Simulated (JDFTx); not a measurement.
System: MgRh(100) (Pm-3m bulk; lattice of mp-1172, not re-optimised at this level), 1x1 cell of 5 atoms in 5 planes (Rh outermost, slab composition Mg2Rh3), area 9.53 Å² a face, 6.2 Å between the outermost planes in a cell 22.2 Å high; k mesh 8×8×1, Fermi width 0.01 Ha, no spin polarisation. Whether this polymorph is the ambient one wasn't checked.

Computed with JDFTx (a modified build): PBE, GBRV ultrasoft potentials, plane waves to 20/100 Ha. Vacuum. The outer atoms relax from bulk positions, keeping the cell's symmetry; the lattice is not PBE's own optimum in this code, and that strain can shift the moves by a few hundredths of an ångström. Input:

```
lattice \
  5.8333010878 0.0000000000 0.0000000000 \
  0.0000000000 5.8333010878 0.0000000000 \
  0.0000000000 0.0000000000 41.9519199667
coords-type Lattice
ion Mg 0.0000000000 0.0000000000 -0.0695236490 0
ion Mg 0.0000000000 0.0000000000 0.0695236490 0
ion Rh 0.5000000000 0.5000000000 -0.1390472970 1
ion Rh 0.5000000000 0.5000000000 0.0000000000 0
ion Rh 0.5000000000 0.5000000000 0.1390472970 1
ion-species pseudo/mg_pbe_v1.4.upf
ion-species pseudo/rh_pbe_v1.4.upf
elec-cutoff 20 100
elec-ex-corr gga-PBE
coulomb-interaction Slab 001
coulomb-truncation-embed 0 0 0
kpoint-folding 8 8 1
elec-smearing Fermi 0.01
lcao-params 10
elec-n-bands 45
electronic-scf nIterations 100 energyDiffThreshold 1e-07
ionic-minimize nIterations 10 energyDiffThreshold 1e-5 knormThreshold 4e-4
dump-name vac.$VAR
dump End State Ecomponents EigStats BandEigs Forces ElecDensity IonicPositions Fillings Kpoints Dtot
```

Q: How far do the free atoms of the upper face move along the normal, and how much energy is released?

A: Rh (atom 5) -0.07 Å (positive: outward). The free energy falls by 0.015 eV per cell, 12 mJ/m².
